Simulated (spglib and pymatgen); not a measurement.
Simulated powder pattern, Cu Kα1, λ = 1.54056 Å (kinematic, ideal powder, no thermal factors, no anomalous dispersion; the 14 strongest lines at most, above 1 %, up to 2θ = 90°):

```
2θ (°)  I/Imax (%)
------  ----------
22.37          6.4
25.21          7.0
31.84           19
31.97          100
32.36           12
35.72           50
36.18           18
39.70           12
51.41          6.8
51.50           16
54.46           15
57.06          7.7
64.48          6.8
66.62           11
```

Task: To which candidate does the pattern belong?
A) Ce2Ga3Cu, P3m1 (No. 156), a = b = 4.3592 Å, c = 7.9524 Å, α = β = 90.00°, γ = 120.00°
B) KGaBr4, R3c, hexagonal axes (No. 161), a = b = 22.3271 Å, c = 8.8288 Å, α = β = 90.00°, γ = 120.00°
C) Ce10Ga5Br4, I4/mcm (No. 140), a = b = 7.9421 Å, c = 31.7613 Å, α = β = γ = 90.00°
D) CeGaGe, I4₁md (No. 109), a = b = 4.2595 Å, c = 14.7053 Å, α = β = γ = 90.00°

Result: C, Ce10Ga5Br4, I4/mcm (No. 140), a = b = 7.9421 Å, c = 31.7613 Å, α = β = γ = 90.00°

Other candidates: KGaBr4, DFT-relaxed, Materials Project mp-28680; CeGaGe, DFT-relaxed, Materials Project mp-1025144; Ce2Ga3Cu, DFT-relaxed, Materials Project mp-1226999.

The structure is the DFT-relaxed one (GGA, GGA+U or r2SCAN) of Materials Project entry mp-571439. (spglib and pymatgen; tolerance 0.01 Å.)
